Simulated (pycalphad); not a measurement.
Source of the numbers: pycalphad with the COST 507 light-alloy database (1999); pressure 1 atm. The database dates from 1999; later assessments differ in places, in temperatures and in the compounds included. Kinetics are ignored, which matters at the lower temperatures.

**Mn-1.1Al (at.%): equilibrium cooling sequence**

| T (K) | phases above | phases below |
|---|---|---|
| 1527.9 | liquid | bcc + liquid |
| 1525.0 | bcc + liquid | bcc |
| 1409.6 | bcc | bcc + fcc |
| 1409.5 | bcc + fcc | fcc |
| 1346.3 | fcc | β-Mn + fcc |
| 1344.6 | β-Mn + fcc | β-Mn |
| 959.3 | β-Mn | α-Mn + β-Mn |
| 939.8 | α-Mn + β-Mn | α-Mn |

Changes were sought between steps of 40 K, so a narrower field can be missed.
